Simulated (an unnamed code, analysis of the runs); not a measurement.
# A single-molecule junction: chain of 1 furan ring with thiolate ends, between Au (111) faces with adatoms

Where do the molecule's levels lie against the Fermi level, and what passes?

Program: the unnamed code. Level of theory: DFT PBE, plane waves, PAW; relaxation of a junction, electrodes held but for their tips, in the first sound run; inputs show where later runs differ. Results are calculated unless marked as measured.

Report form: the programs' logs are mostly left out.

### Step 1. Starting point

The cell holds 56 atoms: 47 Au, 2 S, 4 C, 1 O and 2 H. Its edges and angles: a = 8.825 Å, b = 8.825 Å, c = 21.419 Å, α = 90.0°, β = 90.0°, γ = 60.0°. Electrodes: Au (111) 3x3 face with an adatom; the apex atoms were set 7.345 Å apart; the free molecule is Sc1ccc(S)o1. Regions: lower lead, 28 atoms (28 Au); bridge, 9 atoms (2 S, 4 C, 1 O and 2 H); upper lead, 19 atoms (19 Au). The structure is stacked along c, and the current runs across the ab planes.

### Step 2. Relaxation of the scattering region

The bridge and the electrodes' tips relax, while 45 atoms stay at the lead's spacing, so that the ends still repeat as a lead.

The input, input.yaml:

```yaml
crystal:
  lattice:
    - [8.8246926292, 0.0, 0.0]
    - [4.4123463146, 7.6424079975, 0.0]
    - [0.0, 0.0, 21.418998471]
  atoms:
    - { symbol: Au, position: [0.833333333, 0.833333333, 0.0] }
    - { symbol: Au, position: [0.833333333, 0.166666667, 0.0] }
    - { symbol: Au, position: [0.833333333, 0.5, 0.0] }
    - { symbol: Au, position: [0.166666667, 0.833333333, 0.0] }
    - { symbol: Au, position: [0.166666667, 0.166666667, 0.0] }
    - { symbol: Au, position: [0.166666667, 0.5, 0.0] }
    - { symbol: Au, position: [0.5, 0.833333333, 0.0] }
    - { symbol: Au, position: [0.5, 0.166666667, 0.0] }
[... 44 atom lines left out ...]
    - { symbol: Au, position: [0.722222222, 0.055555556, 0.887866974] }
    - { symbol: Au, position: [0.055555556, 0.388888889, 0.887866974] }
    - { symbol: Au, position: [0.055555556, 0.722222222, 0.887866974] }
    - { symbol: Au, position: [0.055555556, 0.055555556, 0.887866974] }
kpoints:
  mp_grid: { grid: [2, 2, 1] }
scf:
  occupations: { method: fermi_dirac, width: 0.1 }
hamiltonian:
  xc: pbe
relax:
  constraints:
    - { sites: [0, 1, 2, 3, 4, 5, 6, 7, 8, 9, 10, 11, 12, 13, 14, 15, 16, 17, 18, 19, 20, 21, 22, 23, 24, 25, 26, 38, 39, 40, 41, 42, 43, 44, 45, 46, 47, 48, 49, 50, 51, 52, 53, 54, 55] }
  f_tol: 0.05
  max_steps: 35
```

Started as:

```sh
> dft run input.yaml --threads 4 --pin off --max-ram 16384MiB --backend cpu --events-out ev --progress --plain --runs-dir out
```

Elapsed: 9.8 min, on 4 threads of Intel Xeon Platinum 8259CL at 2.50GHz (Skylake/Cascade Lake), shared host; peak memory 11 GiB.

This run has no spin polarisation although its electron count is odd.

Step by step:

```tsv
step	energy less that of the first step (eV)	largest force component (eV/Å)
1	0.0000	1.2656
2	-0.1774	1.0590
3	-0.2955	0.6981
4	-0.2623	1.5853
5	-0.3247	0.1248
6	-0.3291	0.1211
7	-0.3315	0.0507
8	-0.3322	0.0139
```

Relaxation step 4 was tried and not accepted.

The atoms that moved most (Å):

```tsv
atom	dx	dy	dz	length
H37	-0.337	0.060	0.064	0.348
C32	-0.310	0.114	0.070	0.338
C33	-0.267	0.153	0.132	0.335
O34	-0.201	0.220	0.126	0.324
C30	-0.192	0.218	0.072	0.299
C31	-0.248	0.153	0.057	0.297
S29	-0.017	0.274	0.094	0.290
S35	-0.249	0.132	0.010	0.282
```

This step gave:

```yaml
energy_at_zero_smearing: -621415.0289 eV
```

The largest force component on a free atom ends at 0.014 eV/Å, under the limit of 0.05. The apex atoms end 7.53 Å apart, and their nearest bridge atoms lie at 2.38 Å (Au–S) and 2.29 Å (Au–S).

### Step 3. Transmission between the leads

This step: DFT PBE, plane waves, PAW; transmission of a junction between electrodes (unnamed code).

The cell is now read as a scatterer between two semi-infinite leads, named by two sites one period apart. The scattering states in its self-consistent potential are matched to the leads' states at each energy. A mesh across the current samples the surface zone of the faces.

input.yaml: that of step 2 with these lines changed.

```diff
@@ -33,13 +33,13 @@
     - { symbol: Au, position: [0.722222222, 0.722222222, 0.224266053] }
-    - { symbol: Au, position: [0.5, 0.5, 0.328549767] }
-    - { symbol: S, position: [0.252349066, 0.500000968, 0.365680407] }
-    - { symbol: C, position: [0.297141388, 0.500001516, 0.444672025] }
-    - { symbol: C, position: [0.200590437, 0.500001566, 0.495251562] }
-    - { symbol: C, position: [0.293245673, 0.500001339, 0.549280318] }
-    - { symbol: C, position: [0.441421061, 0.500001411, 0.528724109] }
-    - { symbol: O, position: [0.443412778, 0.500001353, 0.465045537] }
-    - { symbol: S, position: [0.607751157, 0.500001485, 0.57236175] }
-    - { symbol: H, position: [0.078164366, 0.500001525, 0.493313991] }
-    - { symbol: H, position: [0.255956669, 0.500001364, 0.597346163] }
-    - { symbol: Au, position: [0.5, 0.5, 0.671450233] }
+    - { symbol: Au, position: [0.496158271, 0.494694535, 0.3241178951] }
+    - { symbol: S, position: [0.2325366851, 0.5358828435, 0.3700684663] }
+    - { symbol: C, position: [0.2611005681, 0.5284887281, 0.4480361534] }
+    - { symbol: C, position: [0.1625031658, 0.5200822308, 0.4979235591] }
+    - { symbol: C, position: [0.2506493784, 0.5148722578, 0.5525572658] }
+    - { symbol: C, position: [0.4011998191, 0.5199956522, 0.5348877028] }
+    - { symbol: O, position: [0.4062248439, 0.5287832353, 0.4709134989] }
+    - { symbol: S, position: [0.5708826138, 0.5172148917, 0.57283463] }
+    - { symbol: H, position: [0.0414398749, 0.5174785239, 0.4932237004] }
+    - { symbol: H, position: [0.2138398373, 0.507866127, 0.6003553689] }
+    - { symbol: Au, position: [0.5110974612, 0.4941811641, 0.6755243062] }
     - { symbol: Au, position: [0.277777778, 0.277777778, 0.775733947] }
@@ -63,3 +63,3 @@
 kpoints:
-  mp_grid: { grid: [2, 2, 1] }
+  mp_grid: { grid: [4, 4, 1] }
 scf:
@@ -68,6 +68,12 @@
   xc: pbe
-relax:
-  constraints:
-    - { sites: [0, 1, 2, 3, 4, 5, 6, 7, 8, 9, 10, 11, 12, 13, 14, 15, 16, 17, 18, 19, 20, 21, 22, 23, 24, 25, 26, 38, 39, 40, 41, 42, 43, 44, 45, 46, 47, 48, 49, 50, 51, 52, 53, 54, 55] }
-  f_tol: 0.05
-  max_steps: 35
+output:
+  transmission:
+    leads: [[47, 8]]
+    e_range: [-1.26, 1.26]
+    de: 0.035
+    kmesh: [4, 4]
+  dos: { projected: true, e_range: [-5, 4] }
+  write_potential: true
+  write_density: true
+  volumetric_format: npy
+  elf: true
```

Wall time 2.4 h (4 threads); peak memory 12 GiB.

This step gave:

| Property | Result |
| --- | --- |
| energy at zero smearing | -621416.9403 eV |
| transmission at the energy nearest the Fermi level, one spin | 0.8721 |
| step of the lead's Hamiltonian | 42.4 meV |
| conductance of the junction | 0.7396 G₀ |
| conductance of the bulk lead, a 3×3 cell, mean over the mesh | 7.644 G₀ |
| channels of the bulk lead, one spin, mean over the mesh | 7.438 |

Table of transmission, one spin by energy, zero at the Fermi level:

```tsv
energy (eV)	transmission, one spin
-1.26	0.0913
-1.19	0.0662
-1.08	0.0486
-1.01	0.0420
-0.91	0.0358
-0.84	0.0337
-0.73	0.0327
-0.67	0.0333
-0.56	0.0374
-0.49	0.0424
-0.39	0.0579
-0.32	0.0793
-0.21	0.146
-0.14	0.270
-0.04	0.849
0.00	0.872
0.04	0.691
0.14	0.195
0.21	0.104
0.32	0.0642
0.39	0.0435
0.49	0.0220
0.56	0.0173
0.67	0.0134
0.73	0.0117
0.84	0.0101
0.91	0.00930
1.01	0.00861
1.08	0.00849
1.19	0.00840
1.26	0.00883
```

Open channels of the lead, one spin against energy, zero at the Fermi level:

energy (eV), open channels of the lead, one spin and a bar from the least value:
```
    -1.26       5.69 
    -1.19       5.69 
    -1.12       5.69 
    -1.05       5.69 
    -0.98       5.69 
    -0.91       5.69 
    -0.84       5.69 
    -0.77       5.69 
    -0.70       5.69 
    -0.63       5.81 ##
    -0.59       5.81 ##
    -0.53       5.81 ##
    -0.46       5.81 ##
    -0.39       6.56 ###########
    -0.32       6.56 ###########
    -0.24       7.69 #########################
    -0.17       7.69 #########################
    -0.10       7.69 #########################
    -0.04       7.69 #########################
     0.00       7.44 ######################
     0.04       7.44 ######################
     0.10       7.69 #########################
     0.17       7.69 #########################
     0.24       7.69 #########################
     0.32       7.31 #####################
     0.39       7.31 #####################
     0.46       7.31 #####################
     0.53       7.31 #####################
     0.59       7.31 #####################
     0.63       7.31 #####################
     0.70       7.31 #####################
     0.77       7.31 #####################
     0.84       7.31 #####################
     0.91       7.31 #####################
     0.98       7.31 #####################
     1.05       8.06 ##############################
     1.12       8.06 ##############################
     1.19       8.06 ##############################
     1.26       7.88 ############################
```

Table of planar mean of the electrostatic potential energy, less the Fermi level by z:

z (Å), planar mean of the electrostatic potential energy, less the Fermi level (eV) and a bar from the least value:
```
        0      -16.2 
        1       -0.1 ########################
        2      -12.5 #####
        3       -8.3 ############
        4       -3.0 ###################
        5      -15.0 ##
        6        2.4 ###########################
        7        2.4 ###########################
        8        3.1 ############################
        9        4.2 ##############################
       10        2.7 ############################
       11        2.8 ############################
       12        1.7 ##########################
       13        3.7 #############################
       14        3.1 ############################
       15        2.9 ############################
       16       -7.4 #############
       17      -12.6 #####
       18        0.2 ########################
       19      -16.1 
       20       -0.3 #######################
       21      -12.2 ######
```

Projected DOS an atom over height of the atomic layer and energy from the Fermi level. Layers: Au9 Au9 Au9 Au S C O C C2 S H Au Au9 Au9 (hydrogen named only where alone); broadened by a Gaussian of 0.15 eV, since few k-points sample the long cell.

Values in states/eV, 22 rows by 14 columns, each cell a mean:
```
0.29 0.23 0.18 0.29 0.10 0.02 0.01 0.01 0.01 0.07 0.00 0.15 0.18 0.23
0.27 0.22 0.30 0.25 0.10 0.02 0.01 0.01 0.02 0.08 0.00 0.16 0.30 0.22
0.20 0.20 0.25 0.23 0.14 0.03 0.01 0.02 0.03 0.13 0.01 0.18 0.24 0.21
0.12 0.18 0.17 0.31 0.27 0.07 0.01 0.04 0.07 0.24 0.01 0.20 0.17 0.18
0.16 0.26 0.25 0.30 0.65 0.25 0.01 0.12 0.24 0.61 0.00 0.21 0.26 0.26
0.32 0.31 0.30 0.34 0.78 0.32 0.01 0.13 0.28 0.75 0.00 0.25 0.30 0.31
0.32 0.25 0.31 0.34 0.43 0.13 0.01 0.05 0.11 0.39 0.00 0.23 0.31 0.25
0.22 0.20 0.27 0.34 0.31 0.05 0.02 0.02 0.04 0.23 0.00 0.21 0.26 0.20
0.21 0.24 0.31 0.46 0.35 0.03 0.02 0.01 0.03 0.23 0.00 0.28 0.30 0.24
0.46 0.45 0.58 0.88 0.76 0.03 0.06 0.04 0.05 0.64 0.00 0.77 0.55 0.45
1.20 1.10 1.18 1.23 0.99 0.04 0.09 0.06 0.09 1.07 0.00 1.43 1.16 1.10
2.55 2.49 2.32 1.57 0.71 0.08 0.06 0.04 0.10 0.92 0.00 1.89 2.34 2.50
2.02 2.40 2.80 2.19 0.62 0.12 0.03 0.03 0.12 0.61 0.00 2.22 2.80 2.37
1.66 2.06 2.74 3.48 0.50 0.14 0.04 0.04 0.14 0.37 0.00 3.28 2.65 2.04
1.87 1.82 2.77 4.11 0.51 0.23 0.48 0.31 0.39 0.42 0.00 4.22 2.75 1.87
2.46 1.72 2.57 3.54 0.65 0.34 1.31 0.69 0.77 0.64 0.00 3.78 2.56 1.74
1.85 1.82 2.44 2.49 0.79 0.28 0.44 0.16 0.31 0.89 0.00 2.90 2.46 1.84
1.91 1.99 2.86 2.23 1.08 0.31 0.13 0.04 0.20 1.13 0.00 2.70 2.97 1.97
2.92 2.60 2.83 2.22 1.21 0.32 0.10 0.04 0.22 1.04 0.00 2.03 2.89 2.57
2.65 2.66 2.27 2.42 0.87 0.20 0.10 0.03 0.17 0.75 0.00 1.98 2.30 2.64
2.47 2.25 2.02 2.38 0.53 0.11 0.17 0.04 0.13 0.62 0.01 2.24 2.04 2.24
2.21 1.89 1.85 2.17 0.46 0.12 0.53 0.08 0.16 0.48 0.01 1.91 1.85 1.89
```
Columns: height of the atomic layer (Å) from 0 to 19.0 (not evenly spaced); rows upwards: energy from the Fermi level (eV) from -4.97 to 1.47.

ELF in the ca plane at fractional y = 0.515, with atoms of Au and S and C and O and H within 0.2 Å of it. It is the smooth field of the valence electrons, not physical close to the nuclei.

Ten even steps from '0' (0.00 × 1e-1) to '9' (9.97 × 1e-1), each cell a mean:
```
33221000000000699995000000001123444321233321
22221000000000378741000000000122333221222221
22211000000000011100000000000112222111112112
12111000000000000000000000000011221111111112
12111000000000000001210000000011221111111112
22211000000000000245553100000112222211122211
22221110000000001468876310000122333221222221
33222111100000001589998531121123444321233321
33222222111000000489987752233222444321233321
22222233321000000268613763344322333211222221
22222455432002430046403853555422222111112112
11223566542005874137755743576522221111111112
11124566532017886447875533566422221111111112
22223455322016756742563223455322222211122211
22222333344114756732541012333222333221222221
33221224676434775358862001222223444321233321
33221137865774352147666520011123444321233321
22210047512884265354159982000122333211222221
22210058633775687587379996000112222111112112
12110058987644673178679996000011221111111112
12110037998511365455348984000011221111111112
22210015887300379974113540000112222211122211
22221001455100599994000000000122333221222221
33221000011000699995000000001123444321233321
```
Columns run along c (16.0 Å, from fractional 0.21 to 0.96 of the cell), rows up along a (8.8 Å). Atoms in or near the plane, at fractional coordinates: Au at (0.32, 0.50), S at (0.37, 0.23), C at (0.45, 0.26), C at (0.50, 0.16), C at (0.55, 0.25), C at (0.53, 0.40), O at (0.47, 0.41), S at (0.57, 0.57), H at (0.49, 0.04), H at (0.60, 0.21), Au at (0.68, 0.51).

Valence density in the ca plane at fractional y = 0.515, with atoms of Au and S and C and O and H within 0.2 Å of it. It is the smooth field of the valence electrons, not physical close to the nuclei.

Values in units of 1e0 e/Å³, 13 rows by 16 columns, each cell a mean:
```
0.2 0.0 0.0 0.0 0.0 0.1 0.0 0.0 0.0 0.0 0.5 1.6 0.3 0.6 0.3 0.4
0.1 0.0 0.0 0.0 0.0 0.0 0.0 0.0 0.0 0.0 0.2 0.3 0.1 0.2 0.2 3.6
0.1 0.0 0.0 0.0 0.0 0.0 0.0 0.0 0.0 0.0 0.1 0.2 0.1 0.2 0.2 4.6
0.2 0.0 0.0 0.0 0.0 0.0 0.1 0.1 0.0 0.1 0.4 1.1 0.2 0.5 0.3 0.8
0.3 0.2 0.1 0.0 0.0 0.1 0.7 0.6 0.3 0.3 0.7 2.1 0.3 0.7 0.3 0.3
0.4 3.1 0.9 0.0 0.1 0.2 0.8 0.9 2.2 3.9 0.5 0.6 0.2 0.3 0.2 2.1
0.8 9.4 2.9 0.1 1.1 0.8 1.3 0.7 4.3 7.9 0.5 0.2 0.1 0.2 0.2 5.3
0.4 3.6 1.2 0.2 4.0 2.5 1.4 0.2 1.1 2.0 0.4 0.6 0.2 0.3 0.2 1.7
0.3 0.4 0.8 0.6 1.9 1.1 1.6 0.2 0.1 0.2 0.7 2.1 0.3 0.7 0.3 0.2
0.2 0.3 0.8 1.3 1.7 1.0 1.8 1.0 0.1 0.0 0.4 1.0 0.2 0.4 0.3 1.0
0.1 0.2 0.9 0.7 1.1 1.9 1.2 0.9 0.1 0.0 0.1 0.2 0.1 0.2 0.2 4.9
0.1 0.1 0.2 0.1 0.4 1.5 0.2 0.1 0.0 0.0 0.2 0.3 0.1 0.2 0.2 3.1
0.2 0.0 0.0 0.0 0.2 0.8 0.1 0.0 0.0 0.0 0.6 1.7 0.3 0.6 0.3 0.4
```
Columns run along c (16.0 Å, from fractional 0.25 to 1.00 of the cell), rows up along a (8.8 Å). Atoms in or near the plane, at fractional coordinates: Au at (0.32, 0.50), S at (0.37, 0.23), C at (0.45, 0.26), C at (0.50, 0.16), C at (0.55, 0.25), C at (0.53, 0.40), O at (0.47, 0.41), S at (0.57, 0.57), H at (0.49, 0.04), H at (0.60, 0.21), Au at (0.68, 0.51).

Electrostatic potential energy in the ca plane at fractional y = 0.515, with atoms of Au and S and C and O and H within 0.2 Å of it. With pseudopotentials it is smooth inside the atoms' cores, unlike the true potential.

Ten even steps from '0' (-39 eV) to '9' (15 eV), each cell a mean:
```
87678999999999999999999999999999853368987678
98889999999999999999999999999999976679998889
99999999999999999999999999999999998899999999
99999999999999999999999999999999999999999999
99999999999999999999999999999999999999999999
99899999999999999999999999999999988899999899
98789999999999999999999999999999875579998789
87678999999999999999987789999999853368987678
87678999999999999999852248998899853368987678
98889986678999999999722227864468876679998889
99999851126899999999722226620026888899999999
99999720003899999898742247500005899999999999
99999720003899974366345688610016899999999999
99899851015899940022005899842247888889999899
98788986568899840032005899987789875579998789
87678998877788753476237899999999853368987678
87678999852246301687512799999999853368987678
98889999732225100577200468999999976679998889
99999999732226413323301415999999998899999999
99999999863358876100556747999999999999999999
99999999988789997201789999999999999999999999
99899999999999998636899999999999988899999899
98789999999999999507999999999999875579998789
87678999999999999648999999999999853368987678
```
Columns run along c (16.0 Å, from fractional 0.19 to 0.94 of the cell; values clipped at the 3rd and 97th percentile), rows up along a (8.8 Å). Atoms in or near the plane, at fractional coordinates: Au at (0.32, 0.50), S at (0.37, 0.23), C at (0.45, 0.26), C at (0.50, 0.16), C at (0.55, 0.25), C at (0.53, 0.40), O at (0.47, 0.41), S at (0.57, 0.57), H at (0.49, 0.04), H at (0.60, 0.21), Au at (0.68, 0.51).

By hand: the program gives 8.4969 × 10^13 S/m² over the cell's cross-section of 67.44 Å² = 6.744 × 10^-19 m², so one cell conducts 5.730 × 10^-5 S. Divided by G0 = 2e²/h = 7.748 × 10^-5 S this is 0.740 G0, a resistance of 17.5 kΩ.

The conductance is 0.740 G₀; the transmission at the nearest energy alone would give 0.872 G₀, so T(E) varies within the thermal window. The value hangs on where a semilocal functional puts the molecule's levels, which is known only roughly. The lead's Hamiltonian steps by 42.4 meV, which the program calls too much for a lead. The largest term of the program's error estimate is 53 %, from the steps of its leads' Hamiltonians or their offsets.

### Step 4. Landauer integrals

This step: Landauer integrals over the computed T(E), interpolated linearly between its energies (analysis of the runs above).

Conductance and thermopower are moments of T(E) over the thermal window; sliding the window along E stands for a gate that leaves T(E) rigid.

Numbers from this step:

```yaml
conductance_at_300_k_interpolated_from_t_e: 0.7281 G₀
thermopower_at_300_k: 10.76 μV/K
lorenz_number_over_l0: 0.6691
```

[end of part 1 of 2]

[Logs are printed without paths, hosts, clocks, repeated set-up lines and the standing remarks that a program may print on its own settings, such as how far it seeks lower states.]

[Hosts, paths, dates, database ids (printed as entryN), source tags and the programs' standing remarks are cut or masked in the printed files.]
